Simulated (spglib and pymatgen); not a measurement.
## Sm$_{2}$MnSbO$_{7}$ in Imma

Space group Imma (No. 74); a = 7.242 Å, b = 7.572 Å, c = 10.502 Å, α = β = γ = 90.00°

```
atom  site  symmetry       x       y       z
----  ----  --------  ------  ------  ------
Sm      4d     .2/m.  0.2500  0.2500  0.7500
Sm      4b     2/m..  0.0000  0.0000  0.5000
Mn      4c     .2/m.  0.2500  0.2500  0.2500
Sb      4a     2/m..  0.0000  0.0000  0.0000
O       4e       mm2  0.0000  0.2500  0.6223
O       4e       mm2  0.0000  0.7500  0.0755
O       4e       mm2  0.0000  0.2500  0.3289
O      16j         1  0.2044  0.0341  0.1251
```

Q: Generate every atomic position in the conventional cell.

A: 44 atoms, in fractional coordinates:

```
atom       x       y       z
----  ------  ------  ------
Sm    0.2500  0.2500  0.7500
Sm    0.2500  0.7500  0.2500
Sm    0.7500  0.2500  0.7500
Sm    0.7500  0.7500  0.2500
Sm    0.0000  0.0000  0.5000
Sm    0.0000  0.5000  0.5000
Sm    0.5000  0.0000  0.0000
Sm    0.5000  0.5000  0.0000
Mn    0.2500  0.2500  0.2500
Mn    0.2500  0.7500  0.7500
Mn    0.7500  0.2500  0.2500
Mn    0.7500  0.7500  0.7500
Sb    0.0000  0.0000  0.0000
Sb    0.0000  0.5000  0.0000
Sb    0.5000  0.0000  0.5000
Sb    0.5000  0.5000  0.5000
O     0.0000  0.2500  0.6223
O     0.0000  0.7500  0.3777
O     0.5000  0.2500  0.8777
O     0.5000  0.7500  0.1223
O     0.0000  0.2500  0.9245
O     0.0000  0.7500  0.0755
O     0.5000  0.2500  0.5755
O     0.5000  0.7500  0.4245
O     0.0000  0.2500  0.3289
O     0.0000  0.7500  0.6711
O     0.5000  0.2500  0.1711
O     0.5000  0.7500  0.8289
O     0.2044  0.0341  0.1251
O     0.2044  0.4659  0.1251
O     0.2044  0.5341  0.8749
O     0.2044  0.9659  0.8749
O     0.2956  0.0341  0.3749
O     0.2956  0.4659  0.3749
O     0.2956  0.5341  0.6251
O     0.2956  0.9659  0.6251
O     0.7044  0.0341  0.3749
O     0.7044  0.4659  0.3749
O     0.7044  0.5341  0.6251
O     0.7044  0.9659  0.6251
O     0.7956  0.0341  0.1251
O     0.7956  0.4659  0.1251
O     0.7956  0.5341  0.8749
O     0.7956  0.9659  0.8749
```

Coordinates from mp-1219206 of the Materials Project (computed, not measured). (spglib and pymatgen; tolerance 0.01 Å.)
